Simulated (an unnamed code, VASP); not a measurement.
# CsBaSi in two plane-wave programs, part 2 of 2

Aim: how closely do two programs agree when they are given the same cell, functional and k mesh? The cell is generated by rule, not measured, and may not be a known phase. The cell is taken from a series of runs on this material, whose earlier steps may have relaxed, scaled, displaced or heated it; both programs get it as it stands.

VASP 6.6.1 and the unnamed code.

So far: The structure; VASP: relaxation of cell and atoms, PBEsol.

The structure was built from a prototype and need not be the compound's stable phase.

### 3. The unnamed code: relaxation of cell and atoms, PBEsol

Level of this step: the unnamed code beside VASP: Kohn-Sham DFT, plane waves, PBEsol (unnamed code).

The unnamed code runs on its default PAW (the set named soft_2) files.

The same cell, functional, mesh and smearing now go to the unnamed code, which takes its cutoff from its data sets.

File input.yaml:

```yaml
crystal:
  lattice:
    - [5.7217663101, 0.0, 0.0]
    - [-2.8608831551, 4.9551949791, 0.0]
    - [0.0, 0.0, 3.7667418205]
  atoms:
    - { symbol: Ba, position: [0.6666666667, 0.3333333333, 0.0] }
    - { symbol: Cs, position: [0.0, 0.0, 0.5] }
    - { symbol: Si, position: [0.3333333333, 0.6666666667, 0.5] }
kpoints:
  mp_grid: { grid: [9, 9, 10] }
hamiltonian:
  xc: pbesol
scf:
  occupations: { method: gaussian, width: 0.1 }
output:
  forces: true
  stress: true
  eigenvalues: true
relax:
  adjacent_minimum: "off"
  f_tol: 0.005
  max_steps: 80
  cell: { stress_tol: 0.05 }
```

Launch:

```
dft run input.yaml --threads 8 --pin off --max-ram 14336MiB --backend cpu --events-out ev --progress --plain --runs-dir out
```

Numbers of over 12 decimals in the logs are rounded to 6 here.

Output:

```text
Engine: dft, aarch64-unknown-linux-gnu
Pseudopotentials: kind: paw
Pseudopotential: Ba, paw, valence charge 10, recommended cutoff 420 eV (normal), Ba.paw
Pseudopotential: Cs, paw, valence charge 9, recommended cutoff 420 eV (normal), Cs.paw
Pseudopotential: Si, paw, valence charge 4, recommended cutoff 420 eV (normal), Si.paw
Functional definition: PBEsol
  exchange = pbesol_x
  correlation = pbesol_c
Crystal: 3 atoms, lattice volume = 106.796 Å³
Basis set: ecut = 420 eV, 2101 PW (Γ), exchange–correlation on 80×80×54 points (8 copies of the dense FFT grid, shifted against one another)
Bands: 16, of which v1, the nominal top of the filled ones, is band 12 counted from 1 (11 counted from 0)
Symmetry: 12 space group operations
Space group: P-6m2 (ITA 187), of the structure as read, at distance tolerance 4.7e-5 Å
k-points: 72 of 810 (time reversal used)
Non-local potential: Ba, projectors of the file, l = 0: 3, l = 1: 2, l = 2: 2, l = 3: 2
Non-local potential: Cs, projectors of the file, l = 0: 3, l = 1: 2, l = 2: 2, l = 3: 2
Non-local potential: Si, projectors of the file, l = 0: 2, l = 1: 2, l = 2: 2
PAW form: soft (Blöchl's): semilocal exchange-correlation on the pseudo side does not see the compensation charge
PAW frozen core: Ba, regenerated for the run's functional, and the local potential with it (the file was generated under x = pbe(κ = 0.804, μ = 0.219515), c = pbe(β = 0.066725))
PAW frozen core: Cs, regenerated for the run's functional, and the local potential with it (the file was generated under x = pbe(κ = 0.804, μ = 0.219515), c = pbe(β = 0.066725))
PAW frozen core: Si, regenerated for the run's functional, and the local potential with it (the file was generated under x = pbe(κ = 0.804, μ = 0.219515), c = pbe(β = 0.066725))
PAW one-centre angular grid: Ba, 194 points (default); XC on 64 Gauss nodes
PAW one-centre angular grid: Cs, 194 points (default); XC on 64 Gauss nodes
PAW one-centre angular grid: Si, 110 points (default); XC on 64 Gauss nodes
Initial density: superposition of atomic densities (neutral atoms: chi_scale 0, normalization atom), corrected by the library's trained network
Initial wavefunctions: pseudopotential atomic-orbital guess
Functional: x = pbesol(κ = 0.804, μ = 0.123457), c = pbesol(β = 0.046)
SCF iter   1: F=—  HF=-12068.959601 eV  |F-HF|=—  |Δ(HF+E_count)|=         —  Δρ=4.12e-3  dr2=6.70e-2  ethr=1.77e-3  ⟨swp⟩=9.3  Hψ=7481  notcnv=0
preconditioner: auto → Kerker (q_TF=auto, 2.112 Å⁻¹)  [metal: Δε(μ)=0.015 eV  Ē_g=10.100 eV  σ=0.100 eV  W_gap=0.09  n_scr=20 (ndim 8)  ℏωp=15.7 eV  f_vac=0.000  D(μ)=3.56/eV (n_scr^D=26)]
SCF iter   2: F=—  HF=-12068.949881 eV  |F-HF|=—  |Δ(HF+E_count)|=   9.72e-3  Δρ=1.91e-3  dr2=1.12e-2  ethr=2.91e-4  ⟨swp⟩=1.0  Hψ=1728  notcnv=0
SCF iter   3: F=—  HF=-12068.948312 eV  |F-HF|=—  |Δ(HF+E_count)|=   1.57e-3  Δρ=5.82e-4  dr2=5.00e-4  ethr=4.87e-5  ⟨swp⟩=2.0  Hψ=1355  notcnv=0
SCF iter   4: F=—  HF=-12068.948300 eV  |F-HF|=—  |Δ(HF+E_count)|=   1.17e-5  Δρ=1.31e-4  dr2=2.93e-5  ethr=2.17e-6  ⟨swp⟩=2.0  Hψ=1896  notcnv=0
SCF iter   5: F=—  HF=-12068.948301 eV  |F-HF|=—  |Δ(HF+E_count)|=   1.18e-6  Δρ=3.84e-5  dr2=2.35e-6  ethr=1.28e-7  ⟨swp⟩=2.1  Hψ=1467  notcnv=0
SCF iter   6: F=-12068.948302 eV  HF=-12068.948302 eV  |F-HF|=1.56e-8  |Δ(HF+E_count)|=   4.74e-7  Δρ=6.91e-6  dr2=6.26e-8  ethr=4.35e-10  ⟨swp⟩=4.8  Hψ=6777  notcnv=0
SCF 1 converged in 6 iterations: F = -12068.948302 eV  dr2 = 6.26e-8
  greatest PAW one-centre occupation: 0.956 electrons in one spin orbital (limit 2), on the Ba atom at site 0 (counted from 0), in its partial waves of l = 0
relax step   1: F+E_penalty+E_count = -12068.94830195 eV  Δ(F+E_penalty+E_count) = +0.000e0 eV  max|allowed force component| = 5.397e-17 eV/Å  Δτ_max = 0.0000 Å  P = +0.121 GPa  Ω = 106.796 Å³  (6 SCF iters, dr2 threshold 1.00e-7 eV, accepted)
[...]
relax step   4: F+E_penalty+E_count = -12068.95763265 eV  Δ(F+E_penalty+E_count) = -6.157e-3 eV  max|allowed force component| = 1.372e-16 eV/Å  Δτ_max = 0.0000 Å  P = -0.044 GPa  Ω = 106.695 Å³  energy of the carried Pulay correction = -1.014e-5 eV  (9 SCF iters, accepted)
[...]
relax step   5: F+E_penalty+E_count = -12068.96034474 eV  Δ(F+E_penalty+E_count) = -2.712e-3 eV  max|allowed force component| = 1.218e-16 eV/Å  Δτ_max = 0.0000 Å  P = -0.049 GPa  Ω = 105.933 Å³  energy of the carried Pulay correction = +5.842e-6 eV  (5 SCF iters, dr2 threshold 2.95e-7 eV, accepted)
[...]
relax step   6: F+E_penalty+E_count = -12068.96045851 eV  Δ(F+E_penalty+E_count) = -1.138e-4 eV  max|allowed force component| = 8.789e-17 eV/Å  Δτ_max = 0.0000 Å  P = +0.020 GPa  Ω = 105.424 Å³  energy of the carried Pulay correction = +2.047e-5 eV  (5 SCF iters, dr2 threshold 2.08e-8 eV, accepted)
[...]
relax step   7: F+E_penalty+E_count = -12068.96048085 eV  Δ(F+E_penalty+E_count) = -2.234e-5 eV  max|allowed force component| = 1.079e-16 eV/Å  Δτ_max = 0.0000 Å  P = +0.020 GPa  Ω = 105.424 Å³  stress off target by 2.53e-2 GPa  SCF on the basis re-selected at this cell (its energy is not comparable with the rows above)  (5 SCF iters)
basis re-selected at this cell: Δ(F+E_penalty+E_count) = -2.234e-5 eV, ΔP = +0.001 GPa vs the last step (what re-selecting the basis moved, of the pressure what is left beyond the Pulay correction that the steps carried, after the strain that the cell walked since its last selection, with what the two solves' SCF thresholds leave and, on support functions, any second-order correction that the steps lacked; it is no measure of the basis error at this ecutwfc). The dense FFT grid was sized anew with the basis: this SCF ran on 40×40×25 points, the steps before it on 40×40×27, so part of this shift can come from that change (see relax.cell in the input reference). [rest of the remark cut]
SCF converged after 5 iterations
Free energy (F): -12068.960481 eV
Harris-Foulkes:  -12068.960481 eV  (|F-HF|=1.82e-12)
Internal energy: -12068.951581 eV  (E = F + TS)
E sigma→0 (E₀):  -12068.956031 eV
Entropy (-TS):   -0.008900 eV (-2.967 meV/atom)
Fermi energy:    8.284642 eV
--- Per-component energies (eV) ---
  E_band       = -74.671615
  E_kinetic    = 350.432076
  E_local      = -501.250900  (includes V_loc(G=0)·N_el)
  E_nonlocal   = 115.710648
  E_hartree    = 164.798637
  E_xc         = -394.062192
  E_vxc        = -308.557924  (∫ρ·V_xc dr)
  E_paw        = -10622.425943  (= ΣΔE_a)
  E_vpaw       = -60.602784  (= ΣTr[D̂ρ^β])
  E_aug_tail   = 0.000004  (compensation charges beyond the density's cutoff)
  E_ewald      = -1182.481066
  E_core_change = 0.327154  (= ΣΔE_core)
  E_smearing   = -0.008900  (= −TS)
  E_closure    = 0.000000  (closes the sum)
  Σ components = -12068.960481   (vs F -12068.960481, Δ=0.00e0)
--- Forces (eV/Å), atoms counted from 1 ---
  atom   1  Ba     0.00000000    -0.00000000    -0.00000000
  atom   2  Cs    -0.00000000     0.00000000    -0.00000000
  atom   3  Si     0.00000000    -0.00000000     0.00000000
  max |Σ_I F_I| component: 1.20e-16 eV/Å
--- Stress (GPa, compression-positive) ---
        0.025278       0.000000      -0.000000
        0.000000       0.025278      -0.000000
       -0.000000      -0.000000       0.010404
  P = ⅓ Tr σ = 0.0203 GPa (0.203 kbar)
--- Band table (eV; the first three rows and the last of 72) ---
  k-point 0: bands = [... 8 lower, 1.2214, 7.0370, 7.0370, 7.8368, 8.9035, 11.2220, 11.2220, 11.2756]
  k-point 1: bands = [... 8 lower, 1.3263, 7.0367, 7.0367, 8.2052, 9.1827, 10.7558, 10.8895, 10.8895]
  k-point 2: bands = [... 8 lower, 1.6082, 7.0241, 7.0241, 8.5638, 9.5826, 10.1252, 10.1252, 10.7896]
  k-point 71: bands = [... 8 lower, 2.9336, 6.2898, 6.8570, 8.2862, 9.1961, 9.6097, 10.1112, 11.3189]
--- Relaxed structure (6 steps of the walk, 5 accepted, 1 SCFs on fresh bases) ---
  F+E_penalty+E_count = -12068.96048085 eV   max|allowed force component| = 1.079e-16 eV/Å   (the final SCF, on the basis selected at the relaxed cell)
  cell:  # Å, volume = 105.4237 Å³
    - [5.806018, 2.9292689007352024e-11, 0.0]
    - [-2.903009, 5.028159, 0.0]
    - [0.0, 0.0, 3.611195]
  atoms:
    - { symbol: Ba, position: [0.666667, 0.333333, 0.0] }
    - { symbol: Cs, position: [0, 0, 0.500000] }
    - { symbol: Si, position: [0.333333, 0.666667, 0.500000] }
```

It took 15 s on 8 threads of Arm Neoverse V2, shared host; peak memory 0.55 GiB.

The column dr2 measures how far the density is from self-consistency, as an energy; F and HF (Harris–Foulkes) agree once it is small.

### 4. Side by side

Known differences besides the potentials themselves: the cutoff is 420 eV in the unnamed code and 500 eV in VASP; the unnamed code makes its cores anew for this functional, VASP keeps those of its PBE data sets; the unnamed code adds a Pulay correction to the stress that steers its cell, VASP none. Total energies have different zeros and are not compared.

Both answers:

```csv
quantity,unnamed code,VASP,difference
volume (Å³),105.42,107.66,-2.08 %
"edge a after relaxation, in the typed setting (Å)",5.806,5.838,-0.54 %
"edge c after relaxation, in the typed setting (Å)",3.611,3.648,-1.00 %
```

### 5. Outcome

```json
{"difference in volume (relaxation of cell and atoms, PBEsol)": "-2.1 %"}
```

The difference in volume is -2.1 % (relaxation of cell and atoms, PBEsol), beyond the 1.2 % picked in this series as the mark of a large difference, as far as the stopping tolerances let one tell. What causes the difference of the relaxation of cell and atoms, PBEsol pair stays open here. 4 further pairs of this series are not shown here. Such differences can come from data sets, numerical settings and the points named under the comparisons, not from the functional's error against experiment.

[Lines on the potential files, build, host, timing and source positions are cut from VASP's logs without a mark.]

[Logs are printed without paths, hosts, clocks, repeated set-up lines and the standing remarks that a program may print on its own settings, such as how far it seeks lower states.]

[Hosts, paths, dates, database ids (printed as entryN), source tags and the programs' standing remarks are cut or masked in the printed files.]

[VASP runs that did not converge can be left out without a line of their own.]
